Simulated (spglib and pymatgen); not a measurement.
This cell was written in a non-standard basis with a shifted origin.

```xyz
20
Lattice="-8.4170 -0.7433 1.9152 -4.7338 1.8879 -7.0066 -1.6825 -8.1167 2.5209" Properties=species:S:1:pos:R:3 pbc="T T T"
Au   -13.3969    -6.3410    -2.5036
Au    -5.2175    -5.3561     1.1636
Au    -8.8468    -5.5197    -1.7852
Au    -4.7179    -1.7475    -1.7728
Au    -1.0488    -3.2842     0.6910
Au    -9.3078    -0.8686    -2.0061
Sb   -12.8320    -3.5913    -2.4234
Sb    -7.1511    -1.6280    -0.3757
Sb    -7.9923    -5.6863     0.8847
Sb    -5.8339     1.4070    -6.4741
Sb    -3.4670     0.4630    -2.9707
Sb    -3.8385    -2.9770     0.5939
Sb    -8.6235    -3.2197    -3.3810
Sb   -11.2551    -6.4630    -0.6913
Sm    -5.9405    -4.5553    -1.7033
Sm   -10.1888    -3.2266    -0.2607
Sm    -6.0985    -7.7142     2.9091
Sm    -2.2714    -6.0920     0.7605
Sm    -6.7432    -0.3539    -3.6002
Sm   -11.2933    -1.1752    -4.3185
```

Question: Find the space group, the conventional cell and the occupied Wyckoff positions.

Answer: Cubic, point group -43m, Pearson symbol cI40; the primitive cell holds 20 atoms. Sites, in one of the equivalent choices of origin:

Space group I-43d (No. 220); a = b = c = 10.0044 Å, α = β = γ = 90.00°

| atom | site | symmetry | x | y | z |
|---|---|---|---|---|---|
| Sm | 12a | -4.. | 0.0000 | 0.2500 | 0.3750 |
| Sb | 16c | .3. | 0.0859 | 0.0859 | 0.0859 |
| Au | 12b | -4.. | 0.1250 | 0.5000 | 0.2500 |

Structure: Materials Project mp-979979, relaxed with DFT. Worked out with spglib and pymatgen to 0.01 Å.
